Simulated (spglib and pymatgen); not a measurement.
```cif
data_Ba3CdO9Ta2
_chemical_formula_sum 'Ba3 Ta2 Cd1 O9'
_space_group_name_H-M_alt 'P-3m1'
_space_group_IT_number 164
_space_group_name_Hall '-P 3 2"'
_cell_length_a 5.95206
_cell_length_b 5.95206
_cell_length_c 7.36479
_cell_angle_alpha 90.000
_cell_angle_beta 90.000
_cell_angle_gamma 120.000
loop_
_atom_site_label
_atom_site_type_symbol
_atom_site_symmetry_multiplicity
_atom_site_Wyckoff_symbol
_atom_site_fract_x
_atom_site_fract_y
_atom_site_fract_z
_atom_site_occupancy
Ba1 Ba 2 d 0.66667 0.33333 0.33503 1
Ba2 Ba 1 a 0.00000 0.00000 0.00000 1
Ta1 Ta 2 d 0.33333 0.66667 0.16767 1
Cd1 Cd 1 b 0.00000 0.00000 0.50000 1
O1 O 6 i 0.17688 0.35377 0.31243 1
O2 O 3 e 0.00000 0.50000 0.00000 1
```

### Question
How many optical modes are there at Γ, of which symmetry, and which show in IR and Raman spectra?

### Answer
Point group -3m, 15 atoms in the primitive cell, 45 modes. Γ = 4A1g + A2g + 5Eg + 2A1u + 8A2u + 10Eu. Acoustic: A2u + Eu. IR active: 7A2u + 9Eu. Raman active: 4A1g + 5Eg. Silent: A2g + 2A1u. (Labels as in phonopy's character tables, standard setting.)

### Question
Can this crystal be polar, piezoelectric or chiral, and how many independent tensor components has it?

### Answer
- Point group = -3m
- Centre of inversion = yes
- Chiral (Sohncke) group = no
- Spontaneous polarisation = forbidden
- Dielectric tensor = 2 independent; non-zero ε11, ε22, ε33
- Piezoelectric tensor = all zero
- Elastic tensor = 6 independent; non-zero C11, C12, C13, C14, C22, C23, C24, C33, C44, C55, C56, C66

(Cartesian frame: a along x, b in the xy plane; Voigt indices.)

Coordinates from mp-554669 of the Materials Project (computed, not measured). (spglib and pymatgen; tolerance 0.01 Å.)
